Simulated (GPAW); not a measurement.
Band structure of Na₃PS₄ (P1, 8 atoms in the cell).

```yaml
crystal:
  lattice:
    - [-3.47334, 3.47334, 3.47334]
    - [3.47334, -3.47334, 3.47334]
    - [3.47334, 3.47334, -3.47334]
  atoms:
    - { symbol: Na, position: [0.98610, 0.48814, 0.50804] }
    - { symbol: Na, position: [0.49794, 0.00764, 0.50636] }
    - { symbol: Na, position: [0.50050, 0.51108, 0.99519] }
    - { symbol: P, position: [0.01069, 0.00474, 0.01483] }
    - { symbol: S, position: [0.35111, 0.00398, 0.00125] }
    - { symbol: S, position: [0.98463, 0.98285, 0.33085] }
    - { symbol: S, position: [0.01113, 0.34583, 0.98462] }
    - { symbol: S, position: [0.65788, 0.65576, 0.65886] }
```

Method of the run: LDA (Perdew-Wang 92), GPAW PAW datasets LDA (gpaw-data 1.0.1) (plane waves; GPAW 25.7.0).

Settings: mode = pw; ecut = 850 eV; xc = LDA; kpts = 3 3 3; mesh shift (steps) = 0 0 0; occupations.name = fermi-dirac; occupations.width = 0 eV; nbands = -4; convergence.density = 1e-05 e/electron; convergence.energy = 1e-05 eV/electron; convergence.bands = -2; symmetry.symmorphic = false; symmetry.tolerance = 0.0005; maxiter = 150.

The starting cell comes from a database of computed structures (which also holds hypothetical and non-ambient phases and stackings), without a prior relaxation at this level. Its atoms were displaced at random from the sites of space group no. 217.

### Question
Predict the gap along the standard path and the places of the band edges.

### Answer
The gap along the path is 1.87 eV, direct at H to within 0.01 eV.

Levels in eV from the top of the valence band on the SCF mesh, bands 22 to 29:
| point | 22 | 23 | 24 | 25 | 26 | 27 | 28 | 29 |
|---|---|---|---|---|---|---|---|---|
| Γ | -1.22 | -0.85 | -0.63 | -0.53 | 2.84 | 4.49 | 4.70 | 4.77 |
| H | -1.89 | 0.13 | 0.18 | 0.27 | 2.14 | 3.92 | 4.16 | 4.61 |
| N | -1.23 | -0.79 | -0.47 | -0.23 | 3.16 | 3.53 | 4.25 | 4.28 |
| P | -1.40 | -0.68 | -0.60 | -0.56 | 2.93 | 3.40 | 3.54 | 3.97 |
